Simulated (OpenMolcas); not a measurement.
System: Fe3+ replacing Zn in Cs2ZnCl4 (Pnma; local symmetry m; 4 Cl at a mean 2.20 Å, set by rule; embedded first-shell cluster with model potentials and fitted point charges, unrelaxed, no charge compensation).

```xyz
5

Fe     0.0000     0.0000     0.0000
Cl     0.8371     1.7924     0.9503
Cl     0.8371    -1.7924     0.9503
Cl    -2.1857     0.0000     0.2092
Cl     0.7775     0.0000    -2.0687
```

Parameters from SA-CASSCF(5,5) on the 3d orbitals, ANO-RCC-VDZP, scalar-relativistic DKH2, RICD integrals (OpenMolcas 26.06):

| Property | Value |
|---|---|
| B (Racah) | 1135 cm⁻¹ |
| C (Racah) | 4296 cm⁻¹ |
| mean splitting between the two sets of d orbitals | 5560 cm⁻¹ |
| One-electron ligand-field levels | 0, 347, 4860, 5850, 6490 cm⁻¹ |

The parameters are least-squares fits to the active-space integrals of the highest spin's orbitals (rms remainder 749 cm⁻¹), not to the state energies.

List the lowest spin-free CASSCF states.


| state | orbital degeneracy | energy (cm⁻¹) |
|---|---|---|
| sextet (6A1 parentage) | 1 | 0.0 |
| quartet (4T1 parentage) | 1 | 28390 |
| quartet (4T1 parentage) | 1 | 28930 |
| quartet (4T1 parentage) | 1 | 29350 |
| quartet (4T2 parentage) | 1 | 30700 |
| quartet (4T2 parentage) | 1 | 30950 |
| quartet (4T2 parentage) | 1 | 31010 |
| quartet (4E parentage) | 1 | 32080 |
| quartet (4E parentage) | 1 | 32150 |

No ligand orbital and no second metal shell is active in the minimal space. The geometry is a model, so the numbers describe that model and not a measured compound. CASSCF on this space leaves out dynamic correlation. The host cell is one database entry for this formula and may be an uncommon or hypothetical structure.
